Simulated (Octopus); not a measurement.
Octopus 16.4 input:

```
CalculationMode = gs
UnitsOutput = eV_Angstrom
PseudopotentialSet = pseudodojo_lda
XCFunctional = lda_x + lda_c_pw
Radius = 4.5
Spacing = 0.16*angstrom
SpinComponents = spin_polarized
ExtraStates = 0
MaximumIter = 120
%Coordinates
 "C" | 0.0000*angstrom | 0.0013*angstrom | -0.5836*angstrom
 "Cl" | 0.0000*angstrom | 0.0008*angstrom | 1.0925*angstrom
 "H" | 0.9409*angstrom | -0.0013*angstrom | -1.0925*angstrom
 "H" | -0.9409*angstrom | -0.0013*angstrom | -1.0925*angstrom
%
%Occupations
 1 | 1 | 1 | 1 | 1 | 1 | 1
 1 | 1 | 1 | 1 | 1 | 1 | 0
%
```

The run converges and reports ε(HOMO) = -3.88 eV, a total energy of -638.49 eV and 29468 grid points. It was meant to describe CH2Cl, SMILES [CH2]Cl.

**Question.** Find the cause and the fix.

**Answer.** Radius has no unit, so it is read in bohr: the box is about half as wide as meant. Write Radius = …*angstrom. The intended input gives -4.87 eV, -639.94 eV and 148126 points.
